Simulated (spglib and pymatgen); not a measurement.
# Si2Ru: one structure

```yaml
crystal:
  lattice:
    - [5.07112, -4.03655, 0.00000]
    - [5.07112, 4.03655, 0.00000]
    - [0.00000, 0.00000, 8.17718]
  atoms:
    - { symbol: Si, position: [0.64962, 0.09518, 0.55612] }
    - { symbol: Si, position: [0.35038, 0.90482, 0.44388] }
    - { symbol: Si, position: [0.85038, 0.40482, 0.05612] }
    - { symbol: Si, position: [0.14962, 0.59518, 0.94388] }
    - { symbol: Si, position: [0.09518, 0.64962, 0.44388] }
    - { symbol: Si, position: [0.90482, 0.35038, 0.55612] }
    - { symbol: Si, position: [0.40482, 0.85038, 0.94388] }
    - { symbol: Si, position: [0.59518, 0.14962, 0.05612] }
    - { symbol: Si, position: [0.07608, 0.17768, 0.27516] }
    - { symbol: Si, position: [0.92392, 0.82232, 0.72484] }
    - { symbol: Si, position: [0.42392, 0.32232, 0.77516] }
    - { symbol: Si, position: [0.57608, 0.67768, 0.22484] }
    - { symbol: Si, position: [0.17768, 0.07608, 0.72484] }
    - { symbol: Si, position: [0.82232, 0.92392, 0.27516] }
    - { symbol: Si, position: [0.32232, 0.42392, 0.22484] }
    - { symbol: Si, position: [0.67768, 0.57608, 0.77516] }
    - { symbol: Ru, position: [0.28500, 0.28500, 0.50000] }
    - { symbol: Ru, position: [0.71500, 0.71500, 0.50000] }
    - { symbol: Ru, position: [0.21500, 0.21500, 0.00000] }
    - { symbol: Ru, position: [0.78500, 0.78500, 0.00000] }
    - { symbol: Ru, position: [0.68867, 0.31133, 0.31729] }
    - { symbol: Ru, position: [0.31133, 0.68867, 0.68271] }
    - { symbol: Ru, position: [0.81133, 0.18867, 0.81729] }
    - { symbol: Ru, position: [0.18867, 0.81133, 0.18271] }
```

**Question.** Compute the reciprocal basis b1, b2, b3 (a_i·b_j = 2π δ_ij).

**Answer.** rows in 1/Å:
```
 0.6195  -0.7783   0.0000
 0.6195   0.7783   0.0000
 0.0000   0.0000   0.7684
```

Zone volume 0.7410 Å⁻³.

**Question.** Reduce the Γ-centred 7×7×6 Monkhorst–Pack mesh by symmetry and time reversal: how many points are left?

**Answer.** 64 of 294.

The structure is the DFT-relaxed one (GGA, GGA+U or r2SCAN) of Materials Project entry mp-569815. By spglib and pymatgen, symprec 0.01 Å.
